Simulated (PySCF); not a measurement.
Gas-phase reaction: 6 AlCl2NH2 → 2 AlCl3.NH3 + 3 AlH2Cl + AlCl3 + 2 N2

Energies from PySCF (xtb for GFN2), thermal terms from the rigid-rotor harmonic-oscillator model, ideal gas at 1 bar. † marks an energy on the PBE0/def2-TZVP geometry and frequencies; other levels use their own. CCSD(T) freezes the core. All species are closed-shell singlets. B3LYP is the form with VWN-RPA correlation. Adducts (AlCl3.NH3) have no counterpoise correction, and HF, PBE, BLYP, B3LYP and PBE0 lack dispersion. AlCl2NH2, AlH2Cl: computed as isolated molecules; such fragments, hydroxides, amides, oligomers or adducts are transient or little studied in the gas. CCSD(T) isn't extrapolated to the basis-set limit. The harmonic model lacks anharmonicity and excited electronic states, which grow with temperature; levels with a mode under 35 cm⁻¹ are left out. Soft modes under 120 cm⁻¹ make the harmonic entropy rough for AlCl3.NH3.

| level | ΔE electronic, kJ | ΔH°(298 K), kJ | ΔS°(298 K), J/K | ΔG°(2000 K), kJ |
|---|---|---|---|---|
| B3LYP/def2-TZVP† | 476 | 414 | 263 | -81 |
| BLYP/def2-TZVP† | 443 | 381 | 263 | -114 |
| CCSD(T)/def2-SVP† | 316 | 254 | 263 | -242 |
| GFN2-xTB | 657 | 599 | 261 | 106 |
| HF/def2-TZVP† | 360 | 298 | 263 | -197 |
| PBE0/def2-QZVP† | 544 | 482 | 263 | -13 |
| PBE0/def2-TZVP | 516 | 454 | 263 | -41 |
| r2SCAN/def2-TZVP† | 534 | 472 | 263 | -23 |
| LDA/def2-TZVP† | 644 | 582 | 263 | 87 |
| ωB97M-V/def2-TZVP† | 477 | 415 | 263 | -80 |
ΔH° is lowest at CCSD(T)/def2-SVP† and highest at GFN2-xTB. No reference value is set beside these.
